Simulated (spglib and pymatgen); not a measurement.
# SrLiVF6 in P-31c

Space group P-31c (No. 163); a = b = 5.3300 Å, c = 10.4992 Å, α = β = 90.00°, γ = 120.00°

| atom | site | symmetry | x | y | z |
|---|---|---|---|---|---|
| Li | 2d | 3.2 | 0.6667 | 0.3333 | 0.2500 |
| Sr | 2b | -3.. | 0.0000 | 0.0000 | 0.0000 |
| V | 2c | 3.2 | 0.3333 | 0.6667 | 0.2500 |
| F | 12i | 1 | 0.0146 | 0.3698 | 0.3554 |

In the conventional cell, repeated periodically, the Sr atom at (0.0000, 0.0000, 0.0000) of the first cell is removed; no atom relaxes.

Problem. Which space group has the crystal after this change?

Solution. Trigonal, point group -3 (order 6, from 12), Pearson symbol hP17. Geometry alone; nothing is said of energy. Sites in one of the equivalent settings:

Space group P-3 (No. 147); a = 5.330 Å, b = 5.330 Å, c = 10.499 Å, α = 90.00°, β = 90.00°, γ = 120.00°

```tsv
atom	site	symmetry	x	y	z
Li	2d	3..	0.6667	0.3333	0.2500
Sr	1b	-3..	0.0000	0.0000	0.5000
V	2d	3..	0.3333	0.6667	0.2500
F	6g	1	0.0146	0.3698	0.3554
F	6g	1	0.0146	0.6448	0.1446
```

The structure is the DFT-relaxed one (GGA, GGA+U or r2SCAN) of Materials Project entry mp-1208625. Analysis: spglib and pymatgen, 0.01 Å.
